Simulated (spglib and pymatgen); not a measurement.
**GdReB$_{4}$: one structure**

Space group Pbam (No. 55); a = 5.996 Å, b = 11.596 Å, c = 3.629 Å, α = 90.00°, β = 90.00°, γ = 90.00°

| atom | site | symmetry | x | y | z |
|---|---|---|---|---|---|
| Gd | 4g | ..m | 0.1261 | 0.1505 | 0.0000 |
| Re | 4g | ..m | 0.1320 | 0.4133 | 0.0000 |
| B | 4h | ..m | 0.2861 | 0.3158 | 0.5000 |
| B | 4h | ..m | 0.3621 | 0.4684 | 0.5000 |
| B | 4h | ..m | 0.3867 | 0.0469 | 0.5000 |
| B | 4h | ..m | 0.4771 | 0.1913 | 0.5000 |

Problem. Which reflections appear in the electron diffraction pattern down [100]?

Solution. one of each Friedel pair, out to 0.83 1/Å (kinematic intensities, thin crystal, no double diffraction; above 0.5 % of the strongest):

```csv
hkl,g (1/Å),d (Å),I (%)
020,0.172,5.798,1.9
001,0.276,3.629,51
040,0.345,2.899,38
041,0.441,2.265,50
0 4 -1,0.441,2.265,50
002,0.551,1.815,100
022,0.577,1.732,0.6
0 2 -2,0.577,1.732,0.6
061,0.586,1.706,2.7
0 6 -1,0.586,1.706,2.7
042,0.650,1.538,15
0 4 -2,0.650,1.538,15
080,0.690,1.449,2.1
081,0.743,1.346,0.7
0 8 -1,0.743,1.346,0.7
003,0.827,1.210,13
```

Structure: Materials Project mp-1191130, relaxed with DFT. Worked out with spglib and pymatgen to 0.01 Å.
